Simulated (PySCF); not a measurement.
Gas-phase reaction: 2 Ge3H8 + 3 GeH3F = GeHF3 + 4 Ge2H6

Computed with PySCF and rigid-rotor harmonic-oscillator thermochemistry at 1 bar. † marks an energy on the PBE0/def2-TZVP geometry and frequencies; other levels use their own. MP2 freezes the core. 6-31G* has spherical d functions here. All species are closed-shell singlets. B3LYP is the form with VWN-RPA correlation. Ge: all electrons, no relativistic terms. GeHF3: computed as isolated molecules; such fragments, hydroxides, amides, oligomers or adducts are transient or little studied in the gas. MP2 isn't extrapolated to the basis-set limit.

| level | ΔH°(298 K), kJ |
|---|---|
| B3LYP/6-31G* | -43 |
| B3LYP/def2-TZVP† | -26 |
| BLYP/def2-TZVP† | -25 |
| M06-2X/def2-TZVP† | -19 |
| MP2/def2-SVP† | [?] |
| MP2/def2-TZVPP† | [?] |
| PBE/def2-TZVP† | [?] |
| PBE0/def2-SVP† | -34 |
| PBE0/def2-TZVP | [?] |
| LDA/def2-TZVP† | -41 |

### Question
What belongs in the gaps?

### Answer

- MP2/def2-SVP†, ΔH°(298 K), kJ: -32
- MP2/def2-TZVPP†, ΔH°(298 K), kJ: -26
- PBE/def2-TZVP†, ΔH°(298 K), kJ: -30
- PBE0/def2-TZVP, ΔH°(298 K), kJ: -31
